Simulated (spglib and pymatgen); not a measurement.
Space group P-31c (No. 163); a = b = 5.287 Å, c = 10.515 Å, α = β = 90.00°, γ = 120.00°

```csv
atom,site,symmetry,x,y,z
Li,2d,3.2,0.6667,0.3333,0.2500
Sr,2b,-3..,0.0000,0.0000,0.0000
Cr,2c,3.2,0.3333,0.6667,0.2500
F,12i,1,0.0181,0.3737,0.3546
```

Question: Expand the sites to the full conventional cell.

Answer: 18 atoms, in fractional coordinates:

```
atom       x       y       z
----  ------  ------  ------
Li    0.3333  0.6667  0.7500
Li    0.6667  0.3333  0.2500
Sr    0.0000  0.0000  0.0000
Sr    0.0000  0.0000  0.5000
Cr    0.3333  0.6667  0.2500
Cr    0.6667  0.3333  0.7500
F     0.0181  0.3737  0.3546
F     0.0181  0.6444  0.1454
F     0.3556  0.3737  0.1454
F     0.3556  0.9819  0.3546
F     0.3737  0.0181  0.8546
F     0.3737  0.3556  0.6454
F     0.6263  0.6444  0.3546
F     0.6263  0.9819  0.1454
F     0.6444  0.0181  0.6454
F     0.6444  0.6263  0.8546
F     0.9819  0.3556  0.8546
F     0.9819  0.6263  0.6454
```

Structure: Materials Project mp-1208634, relaxed with DFT. By spglib and pymatgen, symprec 0.01 Å.
